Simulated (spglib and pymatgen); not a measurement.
Film: La4Rh3, I-43d (No. 220), a = b = c = 8.9854 Å, α = β = γ = 90.00°.

Substrate: TiO2, P4₂/mnm (No. 136), a = b = 4.5998 Å, c = 2.9592 Å, α = β = γ = 90.00°; face (100).

Q: How well do low-index faces of La4Rh3 match TiO2 (100)? Give a small common cell within about 3 % in length and 1 % in angle.

A: One answer among several that fit: lattice matching after Zur and McGill, cells up to 250 Å², about 3 % in length and 1 % in angle, strain as put on the film; geometry alone, chemistry at the interface ignored.

```csv
film face,film meshes,substrate meshes,area (Å²),side 1 (Å),side 2 (Å),angle (°),strain 1 (%),strain 2 (%)
(001),1,6,81.7,8.88,9.20,90.0,-1.2,+2.4
(110),none,–,–,–,–,–,–,–
(111),none,–,–,–,–,–,–,–
(211),none,–,–,–,–,–,–,–
```

TiO2: Coordinates from mp-2657 of the Materials Project (computed, not measured).

Structure: Materials Project mp-626, relaxed with DFT. Worked out with spglib and pymatgen to 0.01 Å.
